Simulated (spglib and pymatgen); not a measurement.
```cif
data_Ca2Ir2O12Sr4
_chemical_formula_sum 'Sr4 Ca2 Ir2 O12'
_space_group_name_H-M_alt 'P21/c'
_space_group_IT_number 14
_space_group_name_Hall '-P 2ybc'
_cell_length_a 5.80123
_cell_length_b 5.93882
_cell_length_c 10.06673
_cell_angle_alpha 90.000
_cell_angle_beta 124.837
_cell_angle_gamma 90.000
loop_
_atom_site_label
_atom_site_type_symbol
_atom_site_symmetry_multiplicity
_atom_site_Wyckoff_symbol
_atom_site_fract_x
_atom_site_fract_y
_atom_site_fract_z
_atom_site_occupancy
Sr1 Sr 4 e 0.23977 0.04669 0.25058 1
Ca1 Ca 2 b 0.50000 0.50000 0.50000 1
Ir1 Ir 2 c 0.00000 0.00000 0.50000 1
O1 O 4 e 0.31124 0.47319 0.22852 1
O2 O 4 e 0.13696 0.27001 0.45249 1
O3 O 4 e 0.76938 0.31124 0.04055 1
```

Problem. List the strongest reflections for Cu Kα1 radiation (λ = 1.54056 Å).

Solution. Simulated powder pattern, Cu Kα1, λ = 1.54056 Å (kinematic, ideal powder, no thermal factors, no anomalous dispersion; the 30 strongest lines at most, above 1 %, up to 2θ = 90°):

```csv
2θ (°),d (Å),I/Imax (%),hkl
18.38,4.822,63,(011)
18.62,4.762,35,(100)
18.73,4.734,25,(-1 0 2)
21.39,4.150,15,(-1 1 1)
30.07,2.969,47,(020)
30.44,2.934,100,(111)
30.58,2.921,99,(-1 1 3)
30.80,2.901,48,(-2 0 2)
35.60,2.520,7.3,(120)
35.66,2.516,13,(-1 2 2)
35.91,2.499,9.4,(013)
35.98,2.494,8.9,(102)
36.17,2.482,18,(-2 1 3)
43.58,2.075,52,(-2 2 2)
43.79,2.066,29,(004)
47.88,1.898,6.8,(211)
53.63,1.708,15,(131)
53.72,1.705,17,(-1 3 3)
54.03,1.696,21,(024)
54.32,1.687,13,(202)
54.46,1.683,22,(-3 1 1)
54.66,1.678,9.7,(-2 0 6)
54.71,1.676,24,(-3 1 5)
63.34,1.467,14,(222)
63.65,1.461,15,(-2 2 6)
64.16,1.450,7.2,(-4 0 4)
72.11,1.309,9.1,(115)
72.33,1.305,9.2,(-1 1 7)
72.47,1.303,7.4,(-4 2 4)
88.95,1.099,10,(-5 1 3)+(-4 2 8)
```

Structure: Materials Project mp-15002, relaxed with DFT. Analysis: spglib and pymatgen, 0.01 Å.
